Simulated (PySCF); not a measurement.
Gas-phase reaction: CH3Cl + CH4 ⇌ C2H3Cl + 2 H2

Computed with PySCF (xtb for GFN2) and rigid-rotor harmonic-oscillator thermochemistry at 1 bar. † marks an energy on the PBE0/def2-TZVP geometry and frequencies; other levels use their own. CCSD(T) freezes the core. 6-31G* has spherical d functions here. All species are closed-shell singlets. B3LYP is the form with VWN-RPA correlation. CCSD(T) isn't extrapolated to the basis-set limit; its ΔH°(298 K) is 184.5 kJ in def2-SVP and 180.7 kJ in def2-TZVPP. The harmonic model lacks anharmonicity and excited electronic states, which grow with temperature; levels with a mode under 35 cm⁻¹ are left out.

ΔH° and ΔS° at 298 K: B3LYP/6-31G* 194 kJ, 104 J/K; B3LYP/def2-TZVP† 179 kJ, 104 J/K; CCSD(T)/def2-SVP† 184 kJ, 104 J/K; CCSD(T)/def2-TZVPP† 181 kJ, 104 J/K; GFN2-xTB 207 kJ, 106 J/K; HF/6-31G* 218 kJ, 103 J/K.

Problem. With the heat capacities included, give log10 K (1 bar) at 500, 600, 800, 1600, 2500 K from B3LYP/6-31G*, B3LYP/def2-TZVP†, CCSD(T)/def2-SVP†, CCSD(T)/def2-TZVPP†, GFN2-xTB, HF/6-31G*.

Solution. 
| T (K) | B3LYP/6-31G* | B3LYP/def2-TZVP† | CCSD(T)/def2-SVP† | CCSD(T)/def2-TZVPP† | GFN2-xTB | HF/6-31G* |
|---|---|---|---|---|---|---|
| 500 | -14.6 | -13.0 | -13.6 | -13.2 | -15.8 | -17.2 |
| 600 | -11.1 | -9.8 | -10.3 | -10.0 | -12.1 | -13.3 |
| 800 | -6.6 | -5.6 | -6.0 | -5.8 | -7.3 | -8.2 |
| 1600 | 0.3 | 0.8 | 0.6 | 0.7 | 0.1 | -0.5 |
| 2500 | 2.8 | 3.1 | 3.0 | 3.1 | 2.7 | 2.3 |
